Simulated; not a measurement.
# The perfect armchair germanene nanoribbon (N = 3, H edges), part 2 of 3

Wanted: the relaxed geometry and the bands of the armchair germanene nanoribbon (N = 3, H edges).

DFT PBE, plane waves, PAW; relaxation of a wire's period (the session's first sound run).

So far, band gap (eV): step 3 (the wire at its relaxed period) 0.791.

### Step 4. At a strained period, period over the relaxed period 0.96

This step: DFT PBE, plane waves, PAW; relaxation at a fixed period.

The period is set to 0.96 times the relaxed one and the atoms relax within it: strain changes bond lengths and angles, which shifts the bands against each other. Against the first PBE run of this kind, the mesh along the wire has 9 points against 12.

The cell differs from the one that the last finished run ended in (c 7.023 → 6.742 Å).

The input, input.yaml:

```yaml
crystal:
  lattice:
    - [13.703, 0.0, 0.0]
    - [0.0, 7.67, 0.0]
    - [0.0, 0.0, 6.7424958104]
  atoms:
    - { symbol: Ge, position: [0.357940717, 0.543490124, 0.004614889] }
    - { symbol: Ge, position: [0.642059283, 0.543490124, 0.004614889] }
    - { symbol: Ge, position: [0.357940717, 0.456509876, 0.328718445] }
    - { symbol: Ge, position: [0.642059283, 0.456509876, 0.328718445] }
    - { symbol: H, position: [0.262015281, 0.510460154, 0.432856889] }
    - { symbol: H, position: [0.737984719, 0.510460154, 0.432856889] }
    - { symbol: Ge, position: [0.5, 0.547326001, 0.499904026] }
    - { symbol: Ge, position: [0.5, 0.452673999, 0.833429308] }
    - { symbol: H, position: [0.262015281, 0.489539846, 0.900476444] }
    - { symbol: H, position: [0.737984719, 0.489539846, 0.900476444] }
kpoints:
  mp_grid: { grid: [1, 1, 9] }
  band_path: { path: ["Γ", Z], npoints: 90 }
scf:
  occupations: { method: fermi_dirac, width: 0.05 }
hamiltonian:
  xc: pbe
relax:
  max_steps: 40
  f_tol: 0.02
output:
  stress: true
```

Started as:

```sh
$ dft run input.yaml --threads 4 --pin off --max-ram 16384MiB --backend cpu --events-out ev --progress --plain --runs-dir out
```

Numbers of over 12 decimals in the logs are rounded to 6 here.

The program printed:

```text
Warning: output.stress: scf.convergence.dr2_threshold = 1e-7 eV (the SCF's general default) is looser than the 1e-9 eV advised for a printed stress (1e-10 eV for each atom of the cell: 10). What an SCF threshold leaves in a stress goes as its square root, and in the free energy as the threshold itself, and one threshold admits the most on a small cell: [figures from the program's tests cut] Every solve of this run an [...]
[...]
Crystal: 10 atoms, lattice volume = 708.650 Å³
Basis set: ecut = 420 eV, 13827 PW (Γ), exchange–correlation on 192×108×96 points (8 copies of the dense FFT grid, shifted against one another)
Bands: 54, of which v1, the nominal top of the filled ones, is band 44 counted from 1 (43 counted from 0)
Symmetry: 4 space group operations
[...]
k-points: 5 of 9
[...]
SCF iter   1: F=—  HF=-25828.635330 eV  |F-HF|=—  |Δ(HF+E_count)|=         —  Δρ=1.61e-3  dr2=5.39e-2  ethr=1.77e-3  ⟨swp⟩=7.4  Hψ=1117  notcnv=0  defer=3
[...]
SCF iter   6: F=-25828.642188 eV  HF=-25828.642188 eV  |F-HF|=2.82e-7  |Δ(HF+E_count)|=   9.62e-6  Δρ=1.56e-5  dr2=2.23e-6  ethr=1.14e-8  ⟨swp⟩=4.0  Hψ=800  notcnv=0
SCF 1 converged in 6 iterations: F = -25828.642188 eV  dr2 = 2.23e-6
[...]
relax step   1: F+E_penalty+E_count = -25828.64218792 eV  Δ(F+E_penalty+E_count) = +0.000e0 eV  max|allowed force component| = 5.528e-1 eV/Å  Δτ_max = 0.0000 Å  (6 SCF iters, dr2 threshold 1.00e-5 eV, accepted)
[...]
SCF iter   5: F=-25828.732918 eV  HF=-25828.732916 eV  |F-HF|=2.54e-6  |Δ(HF+E_count)|=   6.26e-7  Δρ=3.85e-5  dr2=1.73e-5  ethr=2.17e-8  ⟨swp⟩=3.0  Hψ=1046  notcnv=0
SCF 2 converged in 5 iterations: F = -25828.732918 eV  dr2 = 1.73e-5
relax step   2: F+E_penalty+E_count = -25828.73291841 eV  Δ(F+E_penalty+E_count) = -9.073e-2 eV  max|allowed force component| = 1.455e-1 eV/Å  Δτ_max = 0.1114 Å  (5 SCF iters, dr2 threshold 1.91e-5 eV, accepted)
SCF iter   1: F=—  HF=-25828.746631 eV  |F-HF|=—  |Δ(HF+E_count)|=         —  Δρ=1.75e-3  dr2=1.55e-2  ethr=2.50e-4  ⟨swp⟩=3.4  Hψ=499  notcnv=0  defer=14
[...]
SCF iter   6: F=-25828.743727 eV  HF=-25828.743726 eV  |F-HF|=4.03e-7  |Δ(HF+E_count)|=   1.12e-6  Δρ=4.48e-6  dr2=1.83e-7  ethr=1.50e-9  ⟨swp⟩=4.0  Hψ=799  notcnv=0
SCF 3 converged in 6 iterations: F = -25828.743727 eV  dr2 = 1.83e-7
relax step   3: F+E_penalty+E_count = -25828.74372672 eV  Δ(F+E_penalty+E_count) = -1.081e-2 eV  max|allowed force component| = 4.171e-2 eV/Å  Δτ_max = 0.0553 Å  (6 SCF iters, dr2 threshold 1.32e-6 eV, accepted)
SCF iter   1: F=—  HF=-25828.744889 eV  |F-HF|=—  |Δ(HF+E_count)|=         —  Δρ=4.28e-4  dr2=9.85e-4  ethr=9.45e-6  ⟨swp⟩=2.4  Hψ=463  notcnv=0  defer=14
[...]
SCF iter   6: F=-25828.744779 eV  HF=-25828.744779 eV  |F-HF|=1.64e-8  |Δ(HF+E_count)|=   1.66e-7  Δρ=1.10e-6  dr2=1.17e-8  ethr=1.14e-10  ⟨swp⟩=4.0  Hψ=800  notcnv=0
SCF 4 converged in 6 iterations: F = -25828.744779 eV  dr2 = 1.17e-8
relax step   4: F+E_penalty+E_count = -25828.74477900 eV  Δ(F+E_penalty+E_count) = -1.052e-3 eV  max|allowed force component| = 1.604e-2 eV/Å  Δτ_max = 0.0100 Å  (6 SCF iters, accepted)
[...]
the band table was solved once a step of the walk had ended and its energy, with any forces and stress, was formed, with the checks that follow a solve (1443 applications of the Hamiltonian). They found nothing against the state; the energy, forces and stress were not computed again (output.eigenvalues in the input reference)
[...]
SCF converged after 6 iterations
Free energy (F): -25828.744779 eV
[...]
Internal energy: -25828.744679 eV  (E = F + TS)
E sigma→0 (E₀):  -25828.744729 eV
Entropy (-TS):   -0.000100 eV (-0.010 meV/atom)
Fermi energy:    -1.906263 eV
[...]
--- Forces (eV/Å), atoms counted from 1 ---
  atom   1  Ge    -0.00224578     0.00591041    -0.00157525
  atom   2  Ge     0.00224578     0.00591041    -0.00157525
  atom   3  Ge    -0.00224578    -0.00591041     0.00157525
  atom   4  Ge     0.00224578    -0.00591041     0.00157525
  atom   5  H      0.00147335     0.00018558     0.00060519
  atom   6  H     -0.00147335     0.00018558     0.00060519
  atom   7  Ge    -0.00000000    -0.01234946     0.01604233
  atom   8  Ge     0.00000000     0.01234946    -0.01604233
  atom   9  H      0.00147335    -0.00018558    -0.00060519
  atom  10  H     -0.00147335    -0.00018558    -0.00060519
  max |Σ_I F_I| component: 1.30e-18 eV/Å
--- Stress (GPa, compression-positive) ---
        0.002270       0.000000       0.000000
        0.000000       0.202116       0.006964
        0.000000       0.006964       0.571272
  P = ⅓ Tr σ = 0.2586 GPa (2.586 kbar)
--- Band table (eV; the first three rows and the last of 5) ---
  k-point 0: bands = [... 40 lower, -3.9926, -3.2361, -2.9353, -2.2868, -1.5258, -0.7013, 0.1706, 0.6699, ... 6 higher]
  k-point 1: bands = [... 40 lower, -4.0143, -3.2734, -2.9302, -2.4861, -1.3250, -0.7450, 0.1588, 0.5491, ... 6 higher]
  k-point 2: bands = [... 40 lower, -4.0339, -3.4211, -2.9219, -2.8410, -0.9675, -0.8526, 0.0979, 0.4751, ... 6 higher]
  k-point 4: bands = [... 40 lower, -3.7524, -3.7120, -3.4978, -2.9623, -1.0400, -0.3152, -0.0954, 0.5927, ... 6 higher]
--- Relaxed structure (4 steps of the walk, 4 accepted, 0 SCFs on fresh bases) ---
  F+E_penalty+E_count = -25828.74477900 eV   max|allowed force component| = 1.604e-2 eV/Å
  atoms:
    - { symbol: Ge, position: [0.353978, 0.542512, -0.00109698] }
    - { symbol: Ge, position: [0.646022, 0.542512, -0.00109698] }
    - { symbol: Ge, position: [0.353978, 0.457488, 0.334430] }
    - { symbol: Ge, position: [0.646022, 0.457488, 0.334430] }
    - { symbol: H, position: [0.261243, 0.512349, 0.453518] }
    - { symbol: H, position: [0.738757, 0.512349, 0.453518] }
    - { symbol: Ge, position: [0.5, 0.549507, 0.496048] }
    - { symbol: Ge, position: [0.5, 0.450493, 0.837286] }
    - { symbol: H, position: [0.261243, 0.487651, 0.879815] }
    - { symbol: H, position: [0.738757, 0.487651, 0.879815] }
```

Elapsed: 35 s, on 4 threads of Arm Neoverse V1, shared host; peak memory 2.1 GiB; 2.3 min of CPU time.

Step by step:

| step | energy less that of the first step (eV) | largest force component (eV/Å) |
| --- | --- | --- |
| 1 | 0.0000 | 0.5528 |
| 2 | -0.0907 | 0.1455 |
| 3 | -0.1015 | 0.0417 |
| 4 | -0.1026 | 0.0160 |

The run keeps the 4 symmetry operations that it works with, so distortions that break them were not tested.

The atoms that moved most (Å):

| atom | dx | dy | dz | length |
| --- | --- | --- | --- | --- |
| H5 | -0.011 | 0.014 | 0.139 | 0.140 |
| H6 | 0.011 | 0.014 | 0.139 | 0.140 |
| H9 | -0.011 | -0.014 | -0.139 | 0.140 |
| H10 | 0.011 | -0.014 | -0.139 | 0.140 |
| Ge2 | 0.054 | -0.007 | -0.039 | 0.067 |
| Ge1 | -0.054 | -0.007 | -0.039 | 0.067 |
| Ge4 | 0.054 | 0.007 | 0.039 | 0.067 |
| Ge3 | -0.054 | 0.007 | 0.039 | 0.067 |

Final coordinates:

```cif
data_structure
_symmetry_space_group_name_H-M 'P 1'
_symmetry_Int_Tables_number 1
_cell_length_a 13.7030
_cell_length_b 7.6700
_cell_length_c 6.7425
_cell_angle_alpha 90.000
_cell_angle_beta 90.000
_cell_angle_gamma 90.000
_cell_volume 708.65
loop_
_atom_site_label
_atom_site_type_symbol
_atom_site_fract_x
_atom_site_fract_y
_atom_site_fract_z
_atom_site_occupancy
Ge1 Ge 0.35398 0.54251 0.99890 1
Ge2 Ge 0.64602 0.54251 0.99890 1
Ge3 Ge 0.35398 0.45749 0.33443 1
Ge4 Ge 0.64602 0.45749 0.33443 1
H5 H 0.26124 0.51235 0.45352 1
H6 H 0.73876 0.51235 0.45352 1
Ge7 Ge 0.50000 0.54951 0.49605 1
Ge8 Ge 0.50000 0.45049 0.83729 1
H9 H 0.26124 0.48765 0.87982 1
H10 H 0.73876 0.48765 0.87982 1
```

Numbers from this step:

| Quantity | Value |
| --- | --- |
| band gap | 0.7609 eV |

Electronic bands along the path, in eV, zero at the Fermi level:

| point | band 41 | band 42 | band 43 | band 44 | band 45 | band 46 | band 47 | band 48 |
| --- | --- | --- | --- | --- | --- | --- | --- | --- |
| Γ | -2.09 | -1.33 | -1.03 | -0.38 | 0.38 | 1.20 | 2.08 | 2.58 |
| halfway | -2.12 | -1.57 | -1.03 | -1.02 | 1.02 | 1.03 | 1.99 | 2.40 |
| Z | -1.81 | -1.74 | -1.69 | -1.06 | 0.86 | 1.70 | 1.73 | 2.45 |

The gap is 0.761 eV, against 0.791 eV under PBE at the relaxed period.

### Step 5. Strain along the wire, period over the relaxed period 0.98

The period is set to 0.98 times the relaxed one and the atoms relax within it: strain changes bond lengths and angles, which shifts the bands against each other. Against the first PBE run of this kind, the mesh along the wire has 9 points against 12.

The cell differs from the one that the last finished run ended in (c 6.742 → 6.883 Å).

Edit input.yaml of step 4 so:

```diff
@@ -4,3 +4,3 @@
     - [0.0, 7.67, 0.0]
-    - [0.0, 0.0, 6.7424958104]
+    - [0.0, 0.0, 6.8829644731]
   atoms:
```

The program printed:

```text
[...]
Crystal: 10 atoms, lattice volume = 723.413 Å³
Basis set: ecut = 420 eV, 14163 PW (Γ), exchange–correlation on 192×108×96 points (8 copies of the dense FFT grid, shifted against one another)
Bands: 54, of which v1, the nominal top of the filled ones, is band 44 counted from 1 (43 counted from 0)
Symmetry: 4 space group operations
[...]
- { symbol: Ge, position: [0.356092, 0.457828, 0.331650] }
    - { symbol: Ge, position: [0.643908, 0.457828, 0.331650] }
    - { symbol: H, position: [0.261722, 0.511779, 0.443621] }
    - { symbol: H, position: [0.738278, 0.511779, 0.443621] }
    - { symbol: Ge, position: [0.5, 0.548797, 0.498498] }
    - { symbol: Ge, position: [0.5, 0.451203, 0.834835] }
    - { symbol: H, position: [0.261722, 0.488221, 0.889712] }
    - { symbol: H, position: [0.738278, 0.488221, 0.889712] }
[key lines of the parts left out:]
SCF converged after 6 iterations
Free energy (F): -25828.783932 eV
Fermi energy:    -1.992308 eV
P = ⅓ Tr σ = 0.1784 GPa (1.784 kbar)
```

The job ended after 31 s (4 threads; peak memory 2.2 GiB).

Relaxation path:

| step | energy less that of the first step (eV) | largest force component (eV/Å) |
| --- | --- | --- |
| 1 | 0.0000 | 0.2297 |
| 2 | -0.0213 | 0.0636 |
| 3 | -0.0241 | 0.0176 |

Forces are held to the 4 operations that the run works with; a distortion that breaks them can't arise in this run.

The atoms that moved most (Å):

| atom | dx | dy | dz | length |
| --- | --- | --- | --- | --- |
| H6 | 0.004 | 0.010 | 0.074 | 0.075 |
| H5 | -0.004 | 0.010 | 0.074 | 0.075 |
| H10 | 0.004 | -0.010 | -0.074 | 0.075 |
| H9 | -0.004 | -0.010 | -0.074 | 0.075 |
| Ge1 | -0.025 | -0.010 | -0.020 | 0.034 |
| Ge2 | 0.025 | -0.010 | -0.020 | 0.034 |
| Ge3 | -0.025 | 0.010 | 0.020 | 0.034 |
| Ge4 | 0.025 | 0.010 | 0.020 | 0.034 |

Final coordinates:

```cif
data_structure
_symmetry_space_group_name_H-M 'P 1'
_symmetry_Int_Tables_number 1
_cell_length_a 13.7030
_cell_length_b 7.6700
_cell_length_c 6.8830
_cell_angle_alpha 90.000
_cell_angle_beta 90.000
_cell_angle_gamma 90.000
_cell_volume 723.41
loop_
_atom_site_label
_atom_site_type_symbol
_atom_site_fract_x
_atom_site_fract_y
_atom_site_fract_z
_atom_site_occupancy
Ge1 Ge 0.35609 0.54217 0.00168 1
Ge2 Ge 0.64391 0.54217 0.00168 1
Ge3 Ge 0.35609 0.45783 0.33165 1
Ge4 Ge 0.64391 0.45783 0.33165 1
H5 H 0.26172 0.51178 0.44362 1
H6 H 0.73828 0.51178 0.44362 1
Ge7 Ge 0.50000 0.54880 0.49850 1
Ge8 Ge 0.50000 0.45120 0.83484 1
H9 H 0.26172 0.48822 0.88971 1
H10 H 0.73828 0.48822 0.88971 1
```

The electronic bands at the labelled points (eV, zero at the Fermi level):

| point | band 41 | band 42 | band 43 | band 44 | band 45 | band 46 | band 47 | band 48 |
| --- | --- | --- | --- | --- | --- | --- | --- | --- |
| Γ | -2.07 | -1.36 | -0.96 | -0.39 | 0.39 | 1.23 | 2.14 | 2.41 |
| halfway | -2.09 | -1.65 | -1.02 | -0.96 | 1.04 | 1.07 | 2.02 | 2.37 |
| Z | -1.84 | -1.72 | -1.66 | -1.01 | 0.93 | 1.74 | 1.75 | 2.38 |

The gap is 0.775 eV, against 0.791 eV under PBE at the relaxed period.

### Step 6. At a strained period, period over the relaxed period 1.02

The period is set to 1.02 times the relaxed one and the atoms relax within it: strain changes bond lengths and angles, which shifts the bands against each other. Against the first PBE run of this kind, the mesh along the wire has 9 points against 12.

The cell differs from the one that the last finished run ended in (c 6.883 → 7.164 Å).

Edit input.yaml of step 5 so:

```diff
@@ -4,3 +4,3 @@
     - [0.0, 7.67, 0.0]
-    - [0.0, 0.0, 6.8829644731]
+    - [0.0, 0.0, 7.1639017985]
   atoms:
```

The program printed:

```text
[...]
Crystal: 10 atoms, lattice volume = 752.940 Å³
Basis set: ecut = 420 eV, 14711 PW (Γ), exchange–correlation on 192×108×96 points (8 copies of the dense FFT grid, shifted against one another)
Bands: 54, of which v1, the nominal top of the filled ones, is band 44 counted from 1 (43 counted from 0)
Symmetry: 4 space group operations
[...]
- { symbol: Ge, position: [0.359369, 0.456374, 0.326098] }
    - { symbol: Ge, position: [0.640631, 0.456374, 0.326098] }
    - { symbol: H, position: [0.261635, 0.510562, 0.422598] }
    - { symbol: H, position: [0.738365, 0.510562, 0.422598] }
    - { symbol: Ge, position: [0.500000, 0.546264, 0.501256] }
    - { symbol: Ge, position: [0.500000, 0.453736, 0.832077] }
    - { symbol: H, position: [0.261635, 0.489438, 0.910736] }
    - { symbol: H, position: [0.738365, 0.489438, 0.910736] }
[key lines of the parts left out:]
SCF converged after 6 iterations
Free energy (F): -25828.786837 eV
Fermi energy:    -2.155339 eV
P = ⅓ Tr σ = -0.0381 GPa (-0.381 kbar)
```

The job ended after 33 s (4 threads; peak memory 2.3 GiB).

The steps of the relaxation:

| step | energy less that of the first step (eV) | largest force component (eV/Å) |
| --- | --- | --- |
| 1 | 0.0000 | 0.2026 |
| 2 | -0.0168 | 0.0555 |
| 3 | -0.0187 | 0.0153 |

The run keeps the 4 symmetry operations that it works with, so distortions that break them were not tested.

The atoms that moved most (Å):

| atom | dx | dy | dz | length |
| --- | --- | --- | --- | --- |
| H10 | 0.005 | -0.001 | 0.073 | 0.074 |
| H9 | -0.005 | -0.001 | 0.073 | 0.074 |
| H5 | -0.005 | 0.001 | -0.073 | 0.074 |
| H6 | 0.005 | 0.001 | -0.073 | 0.074 |
| Ge3 | 0.020 | -0.001 | -0.019 | 0.027 |
| Ge4 | -0.020 | -0.001 | -0.019 | 0.027 |
| Ge1 | 0.020 | 0.001 | 0.019 | 0.027 |
| Ge2 | -0.020 | 0.001 | 0.019 | 0.027 |

Final coordinates:

```cif
data_structure
_symmetry_space_group_name_H-M 'P 1'
_symmetry_Int_Tables_number 1
_cell_length_a 13.7030
_cell_length_b 7.6700
_cell_length_c 7.1639
_cell_angle_alpha 90.000
_cell_angle_beta 90.000
_cell_angle_gamma 90.000
_cell_volume 752.94
loop_
_atom_site_label
_atom_site_type_symbol
_atom_site_fract_x
_atom_site_fract_y
_atom_site_fract_z
_atom_site_occupancy
Ge1 Ge 0.35937 0.54363 0.00724 1
Ge2 Ge 0.64063 0.54363 0.00724 1
Ge3 Ge 0.35937 0.45637 0.32610 1
Ge4 Ge 0.64063 0.45637 0.32610 1
H5 H 0.26163 0.51056 0.42260 1
H6 H 0.73837 0.51056 0.42260 1
Ge7 Ge 0.50000 0.54626 0.50126 1
Ge8 Ge 0.50000 0.45374 0.83208 1
H9 H 0.26163 0.48944 0.91074 1
H10 H 0.73837 0.48944 0.91074 1
```

Electronic bands along the path, in eV, zero at the Fermi level:

| point | band 41 | band 42 | band 43 | band 44 | band 45 | band 46 | band 47 | band 48 |
| --- | --- | --- | --- | --- | --- | --- | --- | --- |
| Γ | -2.03 | -1.38 | -0.83 | -0.40 | 0.40 | 1.25 | 2.04 | 2.22 |
| halfway | -2.02 | -1.71 | -0.98 | -0.85 | 1.04 | 1.14 | 2.01 | 2.31 |
| Z | -1.83 | -1.66 | -1.59 | -0.92 | 1.04 | 1.76 | 1.78 | 2.32 |

The gap is 0.796 eV, against 0.791 eV under PBE at the relaxed period.

[end of part 2 of 3]

[Logs are printed without paths, hosts, clocks, repeated set-up lines and the standing remarks that a program may print on its own settings, such as how far it seeks lower states.]

[Hosts, paths, dates, database ids (printed as entryN), source tags and the programs' standing remarks are cut or masked in the printed files.]
